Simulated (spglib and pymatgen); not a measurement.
## Cs2PrAgI6 structure problem

```cif
data_Ag4Cs8I24Pr4
_chemical_formula_sum 'Cs8 Pr4 Ag4 I24'
_space_group_name_H-M_alt 'Fm-3m'
_space_group_IT_number 225
_space_group_name_Hall '-F 4 2 3'
_cell_length_a 12.38244
_cell_length_b 12.38244
_cell_length_c 12.38244
_cell_angle_alpha 90.000
_cell_angle_beta 90.000
_cell_angle_gamma 90.000
loop_
_atom_site_label
_atom_site_type_symbol
_atom_site_symmetry_multiplicity
_atom_site_Wyckoff_symbol
_atom_site_fract_x
_atom_site_fract_y
_atom_site_fract_z
_atom_site_occupancy
Cs1 Cs 8 c 0.25000 0.25000 0.25000 1
Pr1 Pr 4 b 0.50000 0.50000 0.50000 1
Ag1 Ag 4 a 0.00000 0.00000 0.00000 1
I1 I 24 e 0.00000 0.00000 0.24685 1
```

Q: With the formal charges Cs +1, Pr +3, Ag +1, I -1, give the electrostatic site potentials and the Ewald energy per formula unit.

A: Ewald energy -61.10 eV per Cs2PrAgI6 (-5895 kJ/mol). Potentials: Cs (8c) -6.26 V, Pr (4b) -18.19 V, Ag (4a) -10.61 V, I (24e) 7.42 V (zero of potential: the cell average). This is the point-charge term alone, without repulsion, polarisation or covalency.

The structure is the DFT-relaxed one (GGA, GGA+U or r2SCAN) of Materials Project entry mp-1112942. Analysis: spglib and pymatgen, 0.01 Å.
